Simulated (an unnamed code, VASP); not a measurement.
# Cross-check of Ge3H (armchair Ge ribbon N=6 H edges) between VASP and the unnamed code, part 2 of 2

Wanted: the spread between two codes on one cell, functional and k mesh. Of the first pair: The structure shown is the start of the unnamed-code relaxation below; VASP solves that cell, so the two are compared at the walk's first step.

VASP 6.6.1 and the unnamed code.

So far: The starting structure; the unnamed code: relaxation, PBE.

## Step 3: VASP: single point, PBE, start cell, pair 1

Level of this step: PBE; plane waves and PAW (Ge_d, H) (VASP).

The same cell, functional, mesh and smearing now go to VASP, with its own data sets.

Lines of VASP's logs that name or quote its potential files are left out.

INCAR reads:

```
SYSTEM = Ge3H
PREC = Accurate
ENCUT = 410
EDIFF = 1E-06
NELM = 120
ISMEAR = -1
SIGMA = 0.05
LREAL = .FALSE.
ALGO = Normal
GGA = PE
NBANDS = 106
LORBIT = 11
LWAVE = .FALSE.
LCHARG = .FALSE.
ISIF = 2
LASPH = .TRUE.
GGA_COMPAT = .FALSE.
EFERMI = MIDGAP
KPAR = 4
```

POSCAR reads:

```
Ge3H
1.0
   19.8340000000      0.0000000000      0.0000000000
    0.0000000000      7.6700000000      0.0000000000
    0.0000000000      0.0000000000      7.0800000000
Ge H
12 4
Direct
    0.2423967934      0.5436766623      0.0000000000
    0.4484893617      0.5436766623      0.0000000000
    0.6545819300      0.5436766623      0.0000000000
    0.2423967934      0.4563233377      0.3333333333
    0.4484893617      0.4563233377      0.3333333333
    0.6545819300      0.4563233377      0.3333333333
    0.3454430775      0.5436766623      0.5000000000
    0.5515356459      0.5436766623      0.5000000000
    0.7576282142      0.5436766623      0.5000000000
    0.3454430775      0.4563233377      0.8333333333
    0.5515356459      0.4563233377      0.8333333333
    0.7576282142      0.4563233377      0.8333333333
    0.8235603509      0.5436766623      0.3933615819
    0.1764646567      0.4563233377      0.4399717514
    0.1764646567      0.5436766623      0.8933615819
    0.8235603509      0.4563233377      0.9399717514
```

KPOINTS reads:

```
Automatic mesh
0
Gamma
1 1 12
0 0 0
```

PAW data sets: Ge_d and H (PBE family, release 64).

Started as:

```console
mpirun -np 4 vasp_std
```

Numbers of over 12 decimals in the logs are rounded to 6 here.

The program printed:

```text
[banner, memory and clock lines left out]
running    4 mpi-ranks, on    1 nodes
 distrk:  each k-point on    1 cores,    4 groups
 distr:  one band on    1 cores,    1 groups

 POSCAR found type information on POSCAR GeH
 POSCAR found :  2 types and      16 ions
 LDA part: xc-table for (Slater+PW92), standard interpolation
 POSCAR, INCAR and KPOINTS ok, starting setup
 FFT: planning ... GRIDC
 FFT: planning ... GRID_SOFT
 FFT: planning ... GRID
 WAVECAR not read
 entering main loop
       N       E                     dE             d eps       ncg     rms          rms(c)
DAV:   1     0.153386177486E+04    0.15339E+04   -0.77510E+04  1856   0.212E+03
DAV:   2     0.198423147213E+03   -0.13354E+04   -0.12948E+04  1892   0.524E+02
DAV:   3    -0.428037605174E+02   -0.24123E+03   -0.23671E+03  1984   0.195E+02
DAV:   4    -0.607638281806E+02   -0.17960E+02   -0.17771E+02  1672   0.601E+01
DAV:   5    -0.615771916817E+02   -0.81336E+00   -0.81245E+00  2144   0.132E+01    0.921E+00
DAV:   6    -0.603062418384E+02    0.12709E+01   -0.54742E-01  1656   0.458E+00    0.532E+00
DAV:   7    -0.596391660755E+02    0.66708E+00   -0.20885E+00  2032   0.615E+00    0.915E-01
DAV:   8    -0.596501433687E+02   -0.10977E-01   -0.36886E-01  1648   0.405E+00    0.506E-01
DAV:   9    -0.596417487543E+02    0.83946E-02   -0.47069E-02  1680   0.219E+00    0.245E-01
DAV:  10    -0.596403298193E+02    0.14189E-02   -0.83056E-03  1680   0.225E+00    0.129E-01
DAV:  11    -0.596374275957E+02    0.29022E-02   -0.40989E-03  1742   0.849E-01    0.671E-02
DAV:  12    -0.596369413038E+02    0.48629E-03   -0.19522E-03  1658   0.573E-01    0.487E-02
DAV:  13    -0.596383347367E+02   -0.13934E-02   -0.12758E-03  1526   0.605E-01    0.228E-02
DAV:  14    -0.596387821851E+02   -0.44745E-03   -0.39361E-04  1668   0.360E-01    0.170E-02
DAV:  15    -0.596393908054E+02   -0.60862E-03   -0.32811E-04  1900   0.153E-01    0.120E-02
DAV:  16    -0.596397994504E+02   -0.40864E-03   -0.80334E-05  1648   0.150E-01    0.633E-03
DAV:  17    -0.596402094031E+02   -0.40995E-03   -0.62669E-05  1792   0.667E-02    0.428E-03
DAV:  18    -0.596403808336E+02   -0.17143E-03   -0.23247E-05  1660   0.773E-02    0.438E-03
DAV:  19    -0.596404157078E+02   -0.34874E-04   -0.13544E-05  1870   0.190E-02    0.197E-03
DAV:  20    -0.596404157485E+02   -0.40709E-07   -0.13527E-06  1224   0.118E-02
   1 F= -.59640416E+02 E0= -.59639464E+02  d E =-.190251E-02
```

OUTCAR, selected parts (step 3):

```text
ion  position               nearest neighbor table
   1  0.242  0.544  0.000-  15 1.51   4 2.45  10 2.45
   2  0.448  0.544  0.000-   5 2.45  10 2.45  11 2.45
   3  0.655  0.544  0.000-   6 2.45  11 2.45  12 2.45
   4  0.242  0.456  0.333-  14 1.51   1 2.45   7 2.45
   5  0.448  0.456  0.333-   2 2.45   7 2.45   8 2.45
   6  0.655  0.456  0.333-   3 2.45   8 2.45   9 2.45
   7  0.345  0.544  0.500-  10 2.45   4 2.45   5 2.45
   8  0.552  0.544  0.500-  11 2.45   6 2.45   5 2.45
   9  0.758  0.544  0.500-  13 1.51  12 2.45   6 2.45
  10  0.345  0.456  0.833-   7 2.45   1 2.45   2 2.45
  11  0.552  0.456  0.833-   8 2.45   3 2.45   2 2.45
  12  0.758  0.456  0.833-  16 1.51   9 2.45   3 2.45
  13  0.824  0.544  0.393-   9 1.51
  14  0.176  0.456  0.440-   4 1.51
  15  0.176  0.544  0.893-   1 1.51
  16  0.824  0.456  0.940-  12 1.51

  LATTYP: Found a simple orthorhombic cell.
 ALAT       =     7.0800000000
 B/A-ratio  =     1.0833333333
 C/A-ratio  =     2.8014124294

 Subroutine GETGRP returns: Found  4 space group operations
 (whereof  1 operations were pure point group operations)

The static configuration has the point symmetry C_1 .
 The point group associated with its full space group is C_2h.

 Found      7 irreducible k-points:

   k-points           NKPTS =      7   k-points in BZ     NKDIM =      7   number of bands    NBANDS=    106

   dimension x,y,z NGX =   140 NGY =   54 NGZ =   48
   dimension x,y,z NGXF=   280 NGYF=  108 NGZF=   96

   ENCUT  =  410.0 eV  30.13 Ry    5.49 a.u.  32.75 12.66 11.69*2*pi/ulx,y,z

   NELECT =     172.0000    total number of electrons

 k-points in reciprocal lattice and weights: Automatic mesh
   0.00000000  0.00000000  0.00000000       0.083
   0.00000000  0.00000000  0.08333333       0.167
   0.00000000  0.00000000  0.16666667       0.167
   0.00000000  0.00000000  0.25000000       0.167
   0.00000000  0.00000000  0.33333333       0.167
   0.00000000  0.00000000  0.41666667       0.167
   0.00000000  0.00000000  0.50000000       0.083

 average (electrostatic) potential at core
       1 -81.1303       2 -81.1041       3 -81.1083       4 -81.1303       5 -81.1041
       6 -81.1083       7 -81.1083       8 -81.1041       9 -81.1303      10 -81.1083
      11 -81.1041      12 -81.1303      13 -39.3561      14 -39.3561      15 -39.3561
      16 -39.3561

 E-fermi :  -1.9260

 k-point     1 :       0.0000    0.0000    0.0000
  band No.  band energies     occupation
    ...
     82      -3.2363      2.00000
     83      -2.9204      2.00000
     84      -2.7862      2.00000
     85      -2.3739      1.99974
     86      -2.1217      1.96086
     87      -1.7318      0.04032
     88      -1.3542      0.00002
     89      -1.3125      0.00001
     90      -1.1361      0.00000
     91      -0.4083      0.00000
    ...

 k-point     2 :       0.0000    0.0000    0.0833
  band No.  band energies     occupation
    ...
     82      -3.2285      2.00000
     83      -3.0568      2.00000
     84      -2.8618      2.00000
     85      -2.3938      1.99983
     86      -2.2733      1.99808
     87      -1.5713      0.00166
     88      -1.3223      0.00001
     89      -1.2552      0.00000
     90      -1.0046      0.00000
     91      -0.4391      0.00000
    ...

 k-point     3 :       0.0000    0.0000    0.1667
  band No.  band energies     occupation
    ...
     82      -3.3640      2.00000
     83      -3.2076      2.00000
     84      -3.0441      2.00000
     85      -2.5212      1.99999
     86      -2.4561      1.99995
     87      -1.3108      0.00001
     88      -1.2956      0.00001
     89      -1.0546      0.00000
     90      -0.7037      0.00000
     91      -0.5122      0.00000
    ...

  Total       -4.8142484      0.9350822     -7.1085869      0.0000000      0.7789134      0.0000000
  in kB       -7.1614365      1.3909817    -10.5743803      0.0000000      1.1586729      0.0000000
  external PRESSURE =      -5.4482784 kB  Pullay stress =       0.0000000 kB

  energy-cutoff  :      410.00
  volume of cell :     1077.06
      direct lattice vectors                 reciprocal lattice vectors
    19.834000000  0.000000000  0.000000000     0.050418473  0.000000000  0.000000000
     0.000000000  7.670000000  0.000000000     0.000000000  0.130378096  0.000000000
     0.000000000  0.000000000  7.080000000     0.000000000  0.000000000  0.141242938

 POSITION                                       TOTAL-FORCE (eV/Angst)
 -----------------------------------------------------------------------------------
      4.80770      4.17000      0.00000         1.205294      0.107051      1.128898
      8.89534      4.17000      0.00000        -0.117903      0.121587      0.063832
     12.98298      4.17000      0.00000         0.247048      0.040939     -0.232265
      4.80770      3.50000      2.36000         1.205294     -0.107051     -1.128898
      8.89534      3.50000      2.36000        -0.117903     -0.121587     -0.063832
     12.98298      3.50000      2.36000         0.247048     -0.040939      0.232265
      6.85152      4.17000      3.54000        -0.247048      0.040939     -0.232265
     10.93916      4.17000      3.54000         0.117903      0.121587      0.063832
     15.02680      4.17000      3.54000        -1.205294      0.107051      1.128898
      6.85152      3.50000      5.90000        -0.247048     -0.040939      0.232265
     10.93916      3.50000      5.90000         0.117903     -0.121587     -0.063832
     15.02680      3.50000      5.90000        -1.205294     -0.107051     -1.128898
     16.33450      4.17000      2.78500         0.671201     -0.270005     -0.391408
      3.50000      3.50000      3.11500        -0.671201      0.270005      0.391408
      3.50000      4.17000      6.32500        -0.671201     -0.270005     -0.391408
     16.33450      3.50000      6.65500         0.671201      0.270005      0.391408
 -----------------------------------------------------------------------------------
    total drift:                               -0.000007      0.000000     -0.000002

  FREE ENERGIE OF THE ION-ELECTRON SYSTEM (eV)
  ---------------------------------------------------
  free  energy   TOTEN  =       -59.6404157485 eV

  energy  without entropy=      -59.6385132355  energy(sigma->0) =      -59.63946449

 total charge
# of ion       s       p       d       tot
------------------------------------------
    1        1.143   1.213  10.015  12.371
    2        1.183   1.114  10.001  12.297
    3        1.177   1.117  10.001  12.294
    4        1.143   1.213  10.015  12.371
    5        1.183   1.114  10.001  12.297
    6        1.177   1.117  10.001  12.294
    7        1.177   1.117  10.001  12.294
    8        1.183   1.114  10.001  12.297
    9        1.143   1.213  10.015  12.371
   10        1.177   1.117  10.001  12.294
   11        1.183   1.114  10.001  12.297
   12        1.143   1.213  10.015  12.371
   13        0.549   0.014   0.000   0.563
   14        0.549   0.014   0.000   0.563
   15        0.549   0.014   0.000   0.563
   16        0.549   0.014   0.000   0.563
--------------------------------------------------
tot         16.208  13.832 120.063 150.104

[... 3 further parts left out ...]
```

## Step 4: Side by side

Known differences besides the potentials themselves: the cutoff is 420 eV in the unnamed code and 410 eV in VASP. Total energies have different zeros and are not compared.

Forces on 8 of the 16 atoms, those with the largest forces and the largest differences (eV/Å; atoms numbered as in POSCAR):

```tsv
atom	unnamed code x, y, z	VASP x, y, z
Ge1	1.226, 0.111, 1.137	1.205, 0.107, 1.129
Ge4	1.226, -0.111, -1.137	1.205, -0.107, -1.129
Ge9	-1.226, 0.111, 1.137	-1.205, 0.107, 1.129
Ge12	-1.226, -0.111, -1.137	-1.205, -0.107, -1.129
H13	0.696, -0.270, -0.406	0.671, -0.270, -0.391
H14	-0.696, 0.270, 0.406	-0.671, 0.270, 0.391
H15	-0.696, -0.270, -0.406	-0.671, -0.270, -0.391
H16	0.696, 0.270, 0.406	0.671, 0.270, 0.391
```

The forces differ by 10 meV/Å r.m.s., which is 1.9 % of the r.m.s. force of 0.545 eV/Å (both taken over all components).

## Step 5: unnamed code: relaxation, PBE

This run makes the geometry at which the two programs are then compared. The cell compared in this pair holds 1066.09 Å³, against 1077.06 Å³ for the pair before.

The structure compared here is the end of the unnamed-code relaxation.

This is the run of step 2 again, met here at its other cell.

## Step 6: VASP: single point, PBE, cell relaxed in part, pair 2

The same cell, functional, mesh and smearing now go to VASP, with its own data sets.

Changes to INCAR since step 3:

```diff
@@ -2,3 +2,3 @@
 PREC = Accurate
-ENCUT = 410
+ENCUT = 500
 EDIFF = 1E-06
```

POSCAR reads:

```
Ge3H
1.0
   19.8340000000      0.0000000000      0.0000000000
    0.0000000000      7.6700000000      0.0000000000
    0.0000000000      0.0000000000      7.0078965914
Ge H
12 4
Direct
    0.2490315890      0.5449025041      0.0052625438
    0.4488329365      0.5437617845      0.9999872807
    0.6522590386      0.5456838274      0.9996183330
    0.2490315890      0.4550974959      0.3280707892
    0.4488329365      0.4562382155      0.3333460523
    0.6522590386      0.4543161726      0.3337150000
    0.3477659934      0.5456838274      0.4996183330
    0.5511920955      0.5437617845      0.4999872807
    0.7509934430      0.5449025041      0.5052625438
    0.3477659934      0.4543161726      0.8337150000
    0.5511920955      0.4562382155      0.8333460523
    0.7509934430      0.4550974959      0.8280707892
    0.8174276356      0.4950006833      0.3982259682
    0.1825973964      0.5049993167      0.4351073648
    0.1825973964      0.4950006833      0.8982259682
    0.8174276356      0.5049993167      0.9351073648
```

KPOINTS is that of step 3.

Started as:

```console
mpirun -np 4 vasp_std
```

The program printed:

```text
[... set-up lines as in an earlier step ...]
 entering main loop
       N       E                     dE             d eps       ncg     rms          rms(c)
DAV:   1     0.165558524858E+04    0.16556E+04   -0.83095E+04  1882   0.235E+03
DAV:   2     0.234757610825E+03   -0.14208E+04   -0.13773E+04  1868   0.587E+02
DAV:   3    -0.398416290739E+02   -0.27460E+03   -0.26896E+03  2058   0.210E+02
DAV:   4    -0.612645169330E+02   -0.21423E+02   -0.21242E+02  1680   0.652E+01
[...]
DAV:  22    -0.601642538767E+02   -0.24298E-05   -0.56008E-07   932   0.915E-03    0.243E-04
DAV:  23    -0.601642553196E+02   -0.14429E-05   -0.42302E-07   930   0.709E-03    0.267E-04
DAV:  24    -0.601642557933E+02   -0.47375E-06   -0.21667E-07   980   0.604E-03
   1 F= -.60164256E+02 E0= -.60163700E+02  d E =-.111125E-02
```

Hardware: 4 MPI ranks of Intel Xeon 6975P-C (Granite Rapids), shared host.

From OUTCAR (step 6):

```text
  Total       -0.4872740      1.5426834     -0.4394618      0.0000000      0.0150483      0.0000000
  in kB       -0.7323024      2.3184302     -0.6604476      0.0000000      0.0226154      0.0000000
  external PRESSURE =       0.3085601 kB  Pullay stress =       0.0000000 kB

 POSITION                                       TOTAL-FORCE (eV/Angst)
 -----------------------------------------------------------------------------------
      4.93929      4.17940      0.03688        -0.027399     -0.006326     -0.006470
      8.90215      4.17065      7.00781         0.002220      0.003616      0.000359
     12.93691      4.18539      7.00522        -0.001232     -0.000481      0.005211
      4.93929      3.49060      2.29909        -0.027399      0.006326      0.006470
      8.90215      3.49935      2.33605         0.002220     -0.003616     -0.000359
     12.93691      3.48461      2.33864        -0.001232      0.000481     -0.005211
      6.89759      4.18539      3.50127         0.001232     -0.000481      0.005211
     10.93234      4.17065      3.50386        -0.002220      0.003616      0.000359
     14.89520      4.17940      3.54083         0.027399     -0.006326     -0.006470
      6.89759      3.48461      5.84259         0.001232      0.000481     -0.005211
     10.93234      3.49935      5.84000        -0.002220     -0.003616     -0.000359
     14.89520      3.49060      5.80303         0.027399      0.006326      0.006470
     16.21286      3.79666      2.79073        -0.029276      0.004151      0.020168
      3.62164      3.87334      3.04919         0.029276     -0.004151     -0.020168
      3.62164      3.79666      6.29467         0.029276      0.004151      0.020168
     16.21286      3.87334      6.55314        -0.029276     -0.004151     -0.020168
 -----------------------------------------------------------------------------------
    total drift:                               -0.000032      0.000000     -0.000000

  FREE ENERGIE OF THE ION-ELECTRON SYSTEM (eV)
  ---------------------------------------------------
  free  energy   TOTEN  =       -60.1642557933 eV

  energy  without entropy=      -60.1631445450  energy(sigma->0) =      -60.16370017

[... 1 part as in an earlier step ...]

[... 2 further parts left out ...]
[key lines of the parts left out:]
E-fermi :  -2.0601
```

## Step 7: Side by side

What differs besides the data sets and the points named for the pairs above, as far as they apply: the cutoff is 420 eV in the unnamed code and 500 eV in VASP; the unnamed code's pressure holds a Pulay correction, VASP's none. Total energies have different zeros and are not compared.

Compared:

```tsv
quantity	unnamed code	VASP	difference
pressure (GPa)	0.08	0.03	+0.05
gap on the k mesh (eV)	0.457	0.457	0.000
```

The largest component of a force difference here is 21 meV/Å. A gap on the mesh is an upper bound, since the band edges may lie between its points.

## Step 8: Outcome

```yaml
r_m_s_force_difference_single_point_pbe_start_cell_pair_1: 1.9 % of the r.m.s. force
difference_in_gap_on_the_k_mesh_single_point_pbe_cell_relaxed_in_part_pair_2: 3.7e-4 eV
r_m_s_force_difference_single_point_pbe_cell_relaxed_in_part_pair_2: 9.2 meV/Å
```

What this shows: The r.m.s. force difference is 9.2 meV/Å (single point, PBE, cell relaxed in part, pair 2), within the 12 meV/Å picked in this series as the mark of a large difference. How closely two codes agree says nothing of how well the functional describes the real material.

[Lines on the potential files, build, host, timing and source positions are cut from VASP's logs without a mark.]

[Logs are printed without paths, hosts, clocks, repeated set-up lines and the standing remarks that a program may print on its own settings, such as how far it seeks lower states.]

[Hosts, paths, dates, database ids (printed as entryN), source tags and the programs' standing remarks are cut or masked in the printed files.]

[VASP runs that did not converge can be left out without a line of their own.]
